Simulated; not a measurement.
Potential energy surface of H₂Al, doublet: map of symmetric stretch and bend. Scanned: Al-H bond length and H-Al-H angle.

Cartesian coordinates as functions of the variables (Å; names that start with a are angles):
```
Al  0  0  0
H  r*sin(a/2)  0  r*cos(a/2)
H  -r*sin(a/2)  0  r*cos(a/2)
```

Calculation: CCSDT on UHF/aug-cc-pVDZ, frozen core.

Energy in kcal/mol above the lowest grid point; x is the Al-H bond length (Å), y the H-Al-H angle (°).

```csv
y \ x,1.36,1.42,1.53,1.61,1.68,1.77,1.83,1.92,2.01,2.09,2.16
180,42.1,31.8,23.2,23.1,25.8,32.2,38.7,40.5,43.6,47.1,50.4
168.06,39.4,28.8,19.5,18.6,20.4,25.0,28.6,34.4,39.9,44.7,48.8
158.65,35.2,24.3,14.3,12.9,14.4,18.7,22.5,28.8,35.5,41.3,46.2
148.35,30.5,19.4,9.0,7.4,8.8,13.1,17.0,23.9,31.2,37.7,43.3
140.65,27.6,16.4,5.9,4.2,5.5,9.9,13.9,21.0,28.7,35.6,41.5
130.73,25.2,13.8,3.1,1.3,2.6,7.0,11.1,18.4,26.3,33.6,39.8
118.95,24.4,12.9,1.9,0.0,1.2,5.6,9.7,17.0,25.1,32.5,38.9
107.70,26.3,14.6,3.3,1.2,2.2,6.4,10.5,17.7,25.8,33.2,39.6
100.74,29.1,17.1,5.5,3.2,4.1,8.1,12.0,19.2,27.1,34.4,40.8
90.42,35.5,23.2,11.0,8.3,8.9,12.5,16.2,23.0,30.6,37.7,43.8
79.87,45.4,32.7,19.7,16.5,16.6,19.7,23.0,29.3,36.4,43.0,48.8
70,57.8,44.7,31.0,27.2,26.8,29.3,32.2,37.8,44.3,50.4,55.7
```

Points that lie below all their neighbours on the grid: x = 1.61, y = 118.95 (0.0 kcal/mol).
